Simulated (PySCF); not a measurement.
Gas-phase reaction: CH2FCF3 + HF ⇌ C2HF5 + 2 H

Computed with PySCF and rigid-rotor harmonic-oscillator thermochemistry at 1 bar. † marks an energy on the PBE0/def2-TZVP geometry and frequencies; other levels use their own. MP2 freezes the core. 6-31G* has spherical d functions here. Open shells (unrestricted): H (multiplicity 2); the rest are closed-shell singlets. B3LYP is the form with VWN-RPA correlation. MP2 isn't extrapolated to the basis-set limit; its ΔH°(298 K) is 437.5 kJ in def2-SVP and 480.0 kJ in def2-TZVPP. The harmonic model lacks anharmonicity and excited electronic states, which grow with temperature; levels with a mode under 35 cm⁻¹ are left out. Internal rotation in CH2FCF3, C2HF5 is treated as a harmonic vibration of one conformer, which makes the entropy rough.

```
level               ΔE electronic, kJ  ΔH°(298 K), kJ  ΔS°(298 K), J/K  ΔG°(800 K), kJ
------------------  -----------------  --------------  ---------------  --------------
B3LYP/6-31G*                      476             438               74             372
M06-2X/def2-TZVP†                 520             480               73             415
MP2/def2-TZVPP†                   520             480               73             415
PBE0/def2-QZVP†                   520             480               73             416
r2SCAN/def2-TZVP†                 511             472               73             407
ωB97M-V/def2-TZVP†                522             482               73             417
```
ΔH° is lowest at B3LYP/6-31G* and highest at ωB97M-V/def2-TZVP†. No reference value is set beside these.
